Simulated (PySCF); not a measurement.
Gas-phase reaction: CH3CHO (ethanal) + H2 → CH3OCH3

Energies from PySCF, thermal terms from the rigid-rotor harmonic-oscillator model, ideal gas at 1 bar. The comparison is the NASA 1993 polynomial table, which mixes measured and estimated data. † marks an energy on the PBE0/def2-TZVP geometry and frequencies. MP2 freezes the core. All species are closed-shell singlets. MP2 isn't extrapolated to the basis-set limit.

PBE0/def2-QZVP† gives ΔH°(298 K) = -29.1 kJ.

### Question
What does MP2/def2-SVP† give, and where does the table lie?

### Answer
MP2/def2-SVP†: -12.0 kJ. Table: -17.9 kJ.
